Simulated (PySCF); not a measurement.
Gas-phase reaction: SnBr₄ + 2 F ⇌ SnF₂ + 2 Br₂

Energies from PySCF (xtb for GFN2), thermal terms from the rigid-rotor harmonic-oscillator model, ideal gas at 1 bar. † marks an energy on the PBE0/def2-TZVP geometry and frequencies; other levels use their own. CCSD(T) freezes the core. Open shells (unrestricted): F (multiplicity 2); the rest are closed-shell singlets. GFN2 has no spin-polarisation term. Spin-orbit splitting is ignored; it lowers the true energy and changes the entropy of F. B3LYP is the form with VWN-RPA correlation. Sn: scalar-relativistic def2 core potential, no spin-orbit coupling. Br: all electrons, no relativistic terms. CCSD(T) isn't extrapolated to the basis-set limit.

| level | ΔH°(298 K), kJ |
|---|---|
| B3LYP/def2-TZVP† | -333 |
| CCSD(T)/def2-SVP† | -189 |
| GFN2-xTB | -468 |
| HF/def2-TZVP† | ___ |
| M06-2X/def2-TZVP† | -265 |
| PBE/def2-TZVP† | ___ |
| r2SCAN/def2-TZVP† | ___ |
| ωB97M-V/def2-TZVP† | ___ |

Task: Some entries are withheld; supply them.

Result: 
- HF/def2-TZVP†, ΔH°(298 K), kJ: 7
- PBE/def2-TZVP†, ΔH°(298 K), kJ: -370
- r2SCAN/def2-TZVP†, ΔH°(298 K), kJ: -278
- ωB97M-V/def2-TZVP†, ΔH°(298 K), kJ: -287
